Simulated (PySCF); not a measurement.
Gas-phase reaction: GeHCl3 + HCl ⇌ GeH2Cl2 + Cl2

Energies from PySCF (xtb for GFN2), thermal terms from the rigid-rotor harmonic-oscillator model, ideal gas at 1 bar. † marks an energy on the PBE0/def2-TZVP geometry and frequencies; other levels use their own. CCSD(T) freezes the core. 6-31G* has spherical d functions here. All species are closed-shell singlets. B3LYP is the form with VWN-RPA correlation. Ge: all electrons, no relativistic terms. CCSD(T) isn't extrapolated to the basis-set limit; its ΔH°(298 K) is 259.4 kJ in def2-SVP and 248.5 kJ in def2-TZVPP. The harmonic model lacks anharmonicity and excited electronic states, which grow with temperature; levels with a mode under 35 cm⁻¹ are left out.

ΔH° and ΔS° at 298 K: B3LYP/6-31G* 229 kJ, 8 J/K; B3LYP/def2-TZVP† 227 kJ, 7 J/K; BLYP/def2-TZVP† 216 kJ, 7 J/K; CCSD(T)/def2-SVP† 259 kJ, 7 J/K; GFN2-xTB 174 kJ, 4 J/K; HF/6-31G* 250 kJ, 8 J/K.

Question: With the heat capacities included, give log10 K (1 bar) at 800, 1000, 1400, 1800, 2500 K from B3LYP/6-31G*, B3LYP/def2-TZVP†, BLYP/def2-TZVP†, CCSD(T)/def2-SVP†, GFN2-xTB, HF/6-31G*.

Answer: 
| T (K) | B3LYP/6-31G* | B3LYP/def2-TZVP† | BLYP/def2-TZVP† | CCSD(T)/def2-SVP† | GFN2-xTB | HF/6-31G* |
|---|---|---|---|---|---|---|
| 800 | -14.7 | -14.5 | -13.9 | -16.7 | -11.3 | -16.0 |
| 1000 | -11.7 | -11.6 | -11.1 | -13.3 | -9.0 | -12.8 |
| 1400 | -8.3 | -8.3 | -7.9 | -9.5 | -6.5 | -9.1 |
| 1800 | -6.4 | -6.4 | -6.1 | -7.3 | -5.0 | -7.0 |
| 2500 | -4.6 | -4.6 | -4.3 | -5.2 | -3.6 | -5.0 |
